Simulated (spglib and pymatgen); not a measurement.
# Cs2KCeI6: a form to analyse

```
CELL_PARAMETERS angstrom
      0.00000     6.51412     6.51412
      6.51412     0.00000     6.51412
      6.51412     6.51412     0.00000
ATOMIC_POSITIONS crystal
  K  0.50000 0.50000 0.50000
  Cs 0.75000 0.75000 0.75000
  Cs 0.25000 0.25000 0.25000
  Ce 0.00000 0.00000 0.00000
  I  0.76008 0.23992 0.23992
  I  0.23992 0.76008 0.76008
  I  0.23992 0.76008 0.23992
  I  0.76008 0.23992 0.76008
  I  0.23992 0.23992 0.76008
  I  0.76008 0.76008 0.23992
```

Problem. Write the same structure as an XYZ file.

Solution. 
```xyz
10
Lattice="0.0000 6.5141 6.5141 6.5141 0.0000 6.5141 6.5141 6.5141 0.0000" Properties=species:S:1:pos:R:3 pbc="T T T"
K      6.5141     6.5141     6.5141
Cs     9.7712     9.7712     9.7712
Cs     3.2571     3.2571     3.2571
Ce     0.0000     0.0000     0.0000
I      3.1257     6.5141     6.5141
I      9.9025     6.5141     6.5141
I      6.5141     3.1257     6.5141
I      6.5141     9.9025     6.5141
I      6.5141     6.5141     3.1257
I      6.5141     6.5141     9.9025
```

Structure: Materials Project mp-1112784, relaxed with DFT. Worked out with spglib and pymatgen to 0.01 Å.
